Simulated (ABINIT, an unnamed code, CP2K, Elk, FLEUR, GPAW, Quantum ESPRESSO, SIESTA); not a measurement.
# One structure in several programs: BeTe (F-43m, 2 atoms in the cell)

Self-consistent single point.

```
CELL_PARAMETERS angstrom
      0.00000     2.81500     2.81500
      2.81500     0.00000     2.81500
      2.81500     2.81500     0.00000
ATOMIC_POSITIONS crystal
  Be 0.00000 0.00000 0.00000
  Te 0.25000 0.25000 0.25000
```

All programs got the same cell, k-point mesh and kind of occupations (in the unnamed code's words: kpoints.mp_grid.grid = 5 5 5; scf.occupations.method = fermi_dirac; scf.occupations.width = 0.01 eV); potentials, basis and cutoffs are each program's usual ones.

```
code                                                                                                                                model  pressure (GPa)  gap on the mesh (eV)  k-points           cutoff
----------------  -----------------------------------------------------------------------------------------------------------------------  --------------  --------------------  --------  ---------------
unnamed                                                                                                            PBE, default PAW files            1.16                 2.088        10          default
CP2K                                                              PBE, GPW, DZVP-MOLOPT-SR-GTH basis, GTH-PBE potentials (GTH_POTENTIALS)            1.86                 2.557        63      grid 600 Ry
Elk                                        PBE, all-electron FP-LAPW, Elk's shipped species files, APW+lo basis with extra local orbitals               –                 2.084        14       rgkmax 7.5
ABINIT                                                           PBE, norm-conserving pseudopotentials (PseudoDojo nc-sr-05 PBE standard)            1.24                 2.090        10            44 Ha
FLEUR                                                                        PBE, all-electron FLAPW (FLEUR), scalar-relativistic valence               –                 2.086        14  Kmax 4.5 1/bohr
SIESTA            GGA PBE, numerical atomic orbitals DZP, PseudoDojo PBE standard norm-conserving potentials (rewritten from UPF to PSML)           -1.60                 2.185        63      grid 300 Ry
GPAW                                                                                         PBE, GPAW PAW datasets PBE (gpaw-data 1.0.1)            1.30                 2.085        10           800 eV
Quantum ESPRESSO                                                                        PBE, SSSP 1.1.2 efficiency (PBE) pseudopotentials            1.27                 2.037        10            40 Ry
```

A dash marks a value that a program does not give, or that is left out as unsure.

Gaps are read on the mesh. Another mesh or the band path gives a smaller gap, so these values are not converged in the mesh.

The spread over the programs that give each value: pressure within 3.46 GPa; gap on the mesh within 0.520 eV.

The starting cell has typed, rounded lattice constants, without a prior relaxation at this level. On the unnamed code's run: Spin-orbit coupling is off. Another mesh or the band path of this cell gives a smaller gap, so this value is not converged in the mesh.

**Question.** Why do the programs differ, and what cannot be compared?

**Answer.** Differences of this kind can come from the potentials, where these differ, and from what each basis and cutoff leave unconverged. The valence holds different numbers of electrons (unnamed code 18, CP2K 10, ABINIT 20, FLEUR 26, SIESTA 20, GPAW 8, Quantum ESPRESSO 10). The zero of total energies and Fermi levels follows the potentials and each program's conventions, so they are not compared here. CP2K and SIESTA use small atom-centred bases, whose incompleteness enters pressures, forces and empty levels differently from a plane-wave cutoff. Elk and FLEUR treat all electrons, but the usual bases taken here (sphere radii, linearisation, local orbitals, empty states) were not tested for convergence, so the values are no reference for the others. The unnamed code's pressure is given at a fixed set of plane waves, as the other plane-wave codes print theirs. The programs reduce the same mesh by symmetry to different extents, which changes the work and not the result. In the pressure, SIESTA (by 2.85) lies more than 1 GPa from the median of the plane-wave programs. In the gap, CP2K (by 0.471) lies more than 0.12 eV from the median of the plane-wave programs.

Keys are those of the unnamed code.
